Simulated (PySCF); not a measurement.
Gas-phase reaction: 2 InCl₃ + 3 Br₂ + 3 CCl₂ → 2 InBr₃ + 3 CCl₄

Computed with PySCF (xtb for GFN2) and rigid-rotor harmonic-oscillator thermochemistry at 1 bar. † marks an energy on the PBE0/def2-TZVP geometry and frequencies; other levels use their own. MP2 and CCSD(T) freeze the core. All species are closed-shell singlets. In: scalar-relativistic def2 core potential, no spin-orbit coupling. Br: all electrons, no relativistic terms. MP2 isn't extrapolated to the basis-set limit; its ΔH°(298 K) is -1021.8 kJ in def2-SVP and -976.0 kJ in def2-TZVPP. CCSD(T) isn't extrapolated to the basis-set limit; its ΔH°(298 K) is -879.0 kJ in def2-SVP and -835.3 kJ in def2-TZVPP. The harmonic model lacks anharmonicity and excited electronic states, which grow with temperature; levels with a mode under 35 cm⁻¹ are left out. Soft modes under 120 cm⁻¹ make the harmonic entropy rough for InCl₃, InBr₃. Warning, large T1 diagnostic: CCl₂ (CCSD(T)/def2-TZVPP†).

ΔH° and ΔS° at 298 K: CCSD(T)/def2-TZVPP† -835 kJ, -533 J/K; GFN2-xTB -688 kJ, -512 J/K; HF/def2-TZVP† -703 kJ, -533 J/K; MP2/def2-TZVPP† -976 kJ, -533 J/K.

### Question
With the heat capacities included, give log10 K (1 bar) at 500, 800, 1000, 1800, 2000 K from CCSD(T)/def2-TZVPP†, GFN2-xTB, HF/def2-TZVP†, MP2/def2-TZVPP†.

### Answer
```
T (K)  CCSD(T)/def2-TZVPP†  GFN2-xTB  HF/def2-TZVP†  MP2/def2-TZVPP†
-----  -------------------  --------  -------------  ---------------
500                   59.5      45.3           45.7             74.2
800                   27.1      18.7           18.5             36.3
1000                  16.4      10.0            9.5             23.7
1800                  -2.3      -5.2           -6.1              1.8
2000                  -4.6      -7.0           -8.0             -0.9
```
